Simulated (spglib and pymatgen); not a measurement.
```cif
data_Ca4O12Sc2Ta2
_chemical_formula_sum 'Ca4 Sc2 Ta2 O12'
_space_group_name_H-M_alt 'P21/c'
_space_group_IT_number 14
_space_group_name_Hall '-P 2ybc'
_cell_length_a 5.53345
_cell_length_b 5.71292
_cell_length_c 9.66871
_cell_angle_alpha 90.000
_cell_angle_beta 124.871
_cell_angle_gamma 90.000
loop_
_atom_site_label
_atom_site_type_symbol
_atom_site_symmetry_multiplicity
_atom_site_Wyckoff_symbol
_atom_site_fract_x
_atom_site_fract_y
_atom_site_fract_z
_atom_site_occupancy
Ca1 Ca 4 e 0.26281 0.44835 0.24958 1
Sc1 Sc 2 a 0.00000 0.00000 0.00000 1
Ta1 Ta 2 d 0.50000 0.00000 0.50000 1
O1 O 4 e 0.15922 0.03292 0.25720 1
O2 O 4 e 0.25875 0.69676 0.05026 1
O3 O 4 e 0.35974 0.21040 0.05346 1
```

Question: Decompose the zone-centre vibrations into irreducible representations and say which are IR or Raman active.

Answer: Point group 2/m, 20 atoms in the primitive cell, 60 modes. Γ = 12Ag + 12Bg + 18Au + 18Bu. Acoustic: Au + 2Bu. IR active: 17Au + 16Bu. Raman active: 12Ag + 12Bg. Silent: none. (Labels as in phonopy's character tables, standard setting.)

Coordinates from mp-1214081 of the Materials Project (computed, not measured). (spglib and pymatgen; tolerance 0.01 Å.)
